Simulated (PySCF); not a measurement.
The numbers are results of CAM-B3LYP-D3(BJ)/def2-TZVP run with PySCF, not measurements. Gas-phase values, no solvent. One relaxed conformer stands for a flexible species; it need not be the lowest. Excitations are Tamm–Dancoff values on a coarser integration grid. The basis has no diffuse functions, so Rydberg states are missing or too high.

Reference species (SMILES): `C/C(O)=C\C#N` (neutral, multiplicity 1).

| Quantity | Result |
|---|---|
| T1 excitation (TDA) | 3.76 eV |
| HOMO | -8.49 eV |
| HOMO–LUMO gap | 8.85 eV |

Changed species: `CC(=O)CC#N`.

What does the change do to the T1 excitation (TDA), HOMO and HOMO–LUMO gap?

the T1 excitation (TDA) rises by 0.24 eV, to 4.00 eV; the HOMO falls by 0.97 eV, to -9.46 eV; the HOMO–LUMO gap rises by 0.71 eV, to 9.56 eV.
